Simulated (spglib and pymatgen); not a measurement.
```cif
data_Hf3Pb
_chemical_formula_sum 'Hf3 Pb1'
_space_group_name_H-M_alt 'Pm-3m'
_space_group_IT_number 221
_space_group_name_Hall '-P 4 2 3'
_cell_length_a 4.45124
_cell_length_b 4.45124
_cell_length_c 4.45124
_cell_angle_alpha 90.000
_cell_angle_beta 90.000
_cell_angle_gamma 90.000
loop_
_atom_site_label
_atom_site_type_symbol
_atom_site_symmetry_multiplicity
_atom_site_Wyckoff_symbol
_atom_site_fract_x
_atom_site_fract_y
_atom_site_fract_z
_atom_site_occupancy
Hf1 Hf 3 c 0.00000 0.50000 0.50000 1
Pb1 Pb 1 a 0.00000 0.00000 0.00000 1
```

Which lines does a powder of this crystal give with Cu Kα radiation (λ = 1.54184 Å)?

Simulated powder pattern, Cu Kα, λ = 1.54184 Å (kinematic, ideal powder, no thermal factors, no anomalous dispersion; the 30 strongest lines at most, above 1 %, up to 2θ = 90°):

| 2θ (°) | I/Imax (%) | hkl |
|---|---|---|
| 34.91 | 100 | (111) |
| 40.53 | 50 | (200) |
| 58.66 | 35 | (220) |
| 70.12 | 41 | (311) |
| 73.73 | 12 | (222) |
| 87.70 | 6.0 | (400) |

Structure: Materials Project mp-1184703, relaxed with DFT. Analysis: spglib and pymatgen, 0.01 Å.
